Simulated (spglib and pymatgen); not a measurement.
**Mg3Si8Ir3 structure problem**

Given:

```
Mg3Si8Ir3
1.0
    0.00000     6.10366     6.10366
    6.10366     0.00000     6.10366
    6.10366     6.10366     0.00000
Mg Si Ir
6 16 6
Direct
  0.14921   0.55237   0.14921
  0.14921   0.14921   0.55237
  0.14921   0.14921   0.14921
  0.55237   0.14921   0.14921
  0.50000   0.50000   0.50000
  0.75000   0.75000   0.75000
  0.53046   0.82968   0.10940
  0.53046   0.53046   0.82968
  0.10940   0.53046   0.53046
  0.82968   0.10940   0.53046
  0.53046   0.10940   0.82968
  0.10940   0.82968   0.53046
  0.82968   0.53046   0.53046
  0.53046   0.53046   0.10940
  0.82968   0.53046   0.10940
  0.53046   0.10940   0.53046
  0.53046   0.82968   0.53046
  0.10940   0.53046   0.82968
  0.92658   0.92658   0.22026
  0.92658   0.92658   0.92658
  0.22026   0.92658   0.92658
  0.92658   0.22026   0.92658
  0.24487   0.24487   0.75513
  0.75513   0.24487   0.24487
  0.75513   0.75513   0.24487
  0.24487   0.75513   0.75513
  0.75513   0.24487   0.75513
  0.24487   0.75513   0.24487
```

Q: Determine the space group and list the independent atoms.

A: Cubic, point group -43m, Pearson symbol cF112; the primitive cell holds 28 atoms. Sites, in one of the equivalent choices of origin:

Space group F-43m (No. 216); a = 12.207 Å, b = 12.207 Å, c = 12.207 Å, α = 90.00°, β = 90.00°, γ = 90.00°

```csv
atom,site,symmetry,x,y,z
Mg,16e,.3m,0.8508,0.8508,0.8508
Mg,4b,-43m,0.5000,0.5000,0.5000
Mg,4c,-43m,0.2500,0.2500,0.2500
Si,48h,..m,0.1801,0.1801,0.4695
Si,16e,.3m,0.0734,0.0734,0.0734
Ir,24f,2.mm,0.0000,0.0000,0.2449
```

Coordinates from mp-569313 of the Materials Project (computed, not measured). (spglib and pymatgen; tolerance 0.01 Å.)
